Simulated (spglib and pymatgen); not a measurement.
**Nd2CuSi3Rh2 in Amm2**

Space group Amm2 (No. 38); a = 4.1034 Å, b = 4.1329 Å, c = 17.1681 Å, α = β = γ = 90.00°

```json
[
 {"atom": "Nd", "site": "2a", "symmetry": "mm2", "x": "0.0000", "y": "0.0000", "z": "0.1024"},
 {"atom": "Nd", "site": "2b", "symmetry": "mm2", "x": "0.5000", "y": "0.5000", "z": "0.3975"},
 {"atom": "Si", "site": "2b", "symmetry": "mm2", "x": "0.5000", "y": "0.5000", "z": "0.0337"},
 {"atom": "Si", "site": "2a", "symmetry": "mm2", "x": "0.0000", "y": "0.0000", "z": "0.3248"},
 {"atom": "Si", "site": "2b", "symmetry": "mm2", "x": "0.5000", "y": "0.5000", "z": "0.1759"},
 {"atom": "Cu", "site": "2a", "symmetry": "mm2", "x": "0.0000", "y": "0.0000", "z": "0.4655"},
 {"atom": "Rh", "site": "2a", "symmetry": "mm2", "x": "0.0000", "y": "0.0000", "z": "0.7502"},
 {"atom": "Rh", "site": "2b", "symmetry": "mm2", "x": "0.5000", "y": "0.5000", "z": "0.7500"}
]
```

Question: Describe the stacking of atomic layers parallel to (010) and the surface mesh of an ideal cut.

Answer: Surface mesh 4.103 Å × 17.168 Å, angle 90.0°, area 70.45 Å². The stacking repeats (up to a lateral shift) every 2.066 Å. Layers (atoms within 0.1 Å grouped), per mesh:

```tsv
layer	height (Å)	atoms	gap to next (Å)
1	0.00	Cu Nd2 Rh2 Si3	2.07
```

The structure is the DFT-relaxed one (GGA, GGA+U or r2SCAN) of Materials Project entry mp-1220386. By spglib and pymatgen, symprec 0.01 Å.
